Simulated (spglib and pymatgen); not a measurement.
# Y2Co3Ge5: a form to analyse

```
Y2Co3Ge5
1.0
    5.56721    -5.88047     0.00000
    5.56721     5.88047     0.00000
   -2.80175     0.00000     5.02944
Y Co Ge
4 6 10
Cartesian
  0.82766  -1.63701   3.84571
  7.50500   1.63701   1.18373
  6.10413  -1.63701   3.69845
  2.22854   1.63701   1.33099
  4.96462   1.64524   3.10845
  3.36805  -1.64524   1.92100
  1.96717   1.64524   4.43572
  6.36549  -1.64524   0.59373
  3.46589   5.83472   3.77208
  4.86677  -5.83472   1.25736
  6.93850   1.08601   4.17263
  1.39417  -1.08601   0.85682
 -0.00671   1.08601   3.37154
  8.33938  -1.08601   1.65791
  3.46589   3.32423   3.77208
  4.86677  -3.32423   1.25736
  3.46589  -0.08832   3.77208
  4.86677   0.08832   1.25736
  3.46589  -3.19663   3.77208
  4.86677   3.19663   1.25736
```

Q: Compute the reciprocal basis b1, b2, b3 (a_i·b_j = 2π δ_ij).

A: rows in 1/Å:
```
 0.5643  -0.5342   0.3144
 0.5643   0.5342   0.3144
 0.0000   0.0000   1.2493
```

Zone volume 0.7533 Å⁻³.

Q: Reduce the Γ-centred 4×4×6 Monkhorst–Pack mesh by symmetry and time reversal: how many points are left?

A: 34 of 96.

The structure is the DFT-relaxed one (GGA, GGA+U or r2SCAN) of Materials Project entry mp-1189611. Worked out with spglib and pymatgen to 0.01 Å.
